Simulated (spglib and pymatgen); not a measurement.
K₂LaBr₅ in Pnma

Space group Pnma (No. 62); a = 13.439 Å, b = 9.294 Å, c = 8.498 Å, α = β = γ = 90.00°

```
atom  site  symmetry       x       y       z
----  ----  --------  ------  ------  ------
K       8d         1  0.1721  0.0044  0.9483
La      4c       .m.  0.0067  0.2500  0.4209
Br      4c       .m.  0.1832  0.2500  0.6322
Br      8d         1  0.0803  0.5453  0.3319
Br      4c       .m.  0.0066  0.2500  0.0664
Br      4c       .m.  0.2907  0.2500  0.1682
```

Question: How many optical modes are there at Γ, of which symmetry, and which show in IR and Raman spectra?

Answer: Point group mmm, 32 atoms in the primitive cell, 96 modes. Γ = 14Ag + 10B1g + 14B2g + 10B3g + 10Au + 14B1u + 10B2u + 14B3u. Acoustic: B1u + B2u + B3u. IR active: 13B1u + 9B2u + 13B3u. Raman active: 14Ag + 10B1g + 14B2g + 10B3g. Silent: 10Au. (Labels as in phonopy's character tables, standard setting.)

Structure: Materials Project mp-1212029, relaxed with DFT. (spglib and pymatgen; tolerance 0.01 Å.)
